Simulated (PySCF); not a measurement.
Gas-phase reaction: GeF4 + CF3 = GeF3 + CF4

Method: PySCF energies plus ideal-gas RRHO corrections (1 bar). † marks an energy on the PBE0/def2-TZVP geometry and frequencies; other levels use their own. MP2 and CCSD(T) freeze the core. 6-31G* has spherical d functions here. Open shells (unrestricted): CF3 (multiplicity 2), GeF3 (multiplicity 2); the rest are closed-shell singlets. B3LYP is the form with VWN-RPA correlation. Ge: all electrons, no relativistic terms. GeF3: computed as isolated molecules; such fragments, hydroxides, amides, oligomers or adducts are transient or little studied in the gas. MP2 isn't extrapolated to the basis-set limit. CCSD(T) isn't extrapolated to the basis-set limit.

| level | ΔH°(298 K), kJ |
|---|---|
| B3LYP/6-31G* | ? |
| B3LYP/def2-TZVP† | -14 |
| BLYP/def2-TZVP† | -18 |
| CCSD(T)/def2-SVP† | ? |
| HF/6-31G* | -12 |
| HF/def2-TZVP† | ? |
| M06-2X/def2-TZVP† | ? |
| MP2/def2-SVP† | -17 |
| PBE/def2-SVP | -51 |
| LDA/def2-TZVP† | -47 |
| ωB97X-V/def2-TZVP† | -10 |

### Question
Fill in the missing entries.

### Answer

- B3LYP/6-31G*, ΔH°(298 K), kJ: -41
- CCSD(T)/def2-SVP†, ΔH°(298 K), kJ: -19
- HF/def2-TZVP†, ΔH°(298 K), kJ: 17
- M06-2X/def2-TZVP†, ΔH°(298 K), kJ: -6
